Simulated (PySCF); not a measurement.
Gas-phase reaction: SnF4 + SnH4 ⇌ 2 SnH2 + 4 F

Computed with PySCF and rigid-rotor harmonic-oscillator thermochemistry at 1 bar. † marks an energy on the PBE0/def2-TZVP geometry and frequencies. MP2 freezes the core. Open shells (unrestricted): F (multiplicity 2, electronic degeneracy 6); the rest are closed-shell singlets. Spin-orbit splitting is ignored; it lowers the true energy and changes the entropy of F. Sn: scalar-relativistic def2 core potential, no spin-orbit coupling. SnH2: computed as isolated molecules; such fragments, hydroxides, amides, oligomers or adducts are transient or little studied in the gas. MP2 isn't extrapolated to the basis-set limit; its ΔH°(298 K) is 1697.9 kJ in def2-SVP and 1779.9 kJ in def2-TZVPP. The harmonic model lacks anharmonicity and excited electronic states, which grow with temperature; levels with a mode under 35 cm⁻¹ are left out.

ΔH° and ΔS° at 298 K: HF/def2-TZVP† 1155 kJ, 548 J/K; M06-2X/def2-TZVP† 1731 kJ, 548 J/K; MP2/def2-SVP† 1698 kJ, 548 J/K.

Question: With the heat capacities included, give log10 K (1 bar) at 500, 600, 1000, 1800, 2000 K from HF/def2-TZVP†, M06-2X/def2-TZVP†, MP2/def2-SVP†.

Answer: 
```json
[
 {"T (K)": "500", "HF/def2-TZVP†": "-92.0", "M06-2X/def2-TZVP†": "-152.2", "MP2/def2-SVP†": "-148.7"},
 {"T (K)": "600", "HF/def2-TZVP†": "-71.8", "M06-2X/def2-TZVP†": "-122.0", "MP2/def2-SVP†": "-119.1"},
 {"T (K)": "1000", "HF/def2-TZVP†": "-31.6", "M06-2X/def2-TZVP†": "-61.7", "MP2/def2-SVP†": "-59.9"},
 {"T (K)": "1800", "HF/def2-TZVP†": "-4.9", "M06-2X/def2-TZVP†": "-21.6", "MP2/def2-SVP†": "-20.6"},
 {"T (K)": "2000", "HF/def2-TZVP†": "-1.6", "M06-2X/def2-TZVP†": "-16.6", "MP2/def2-SVP†": "-15.7"}
]
```
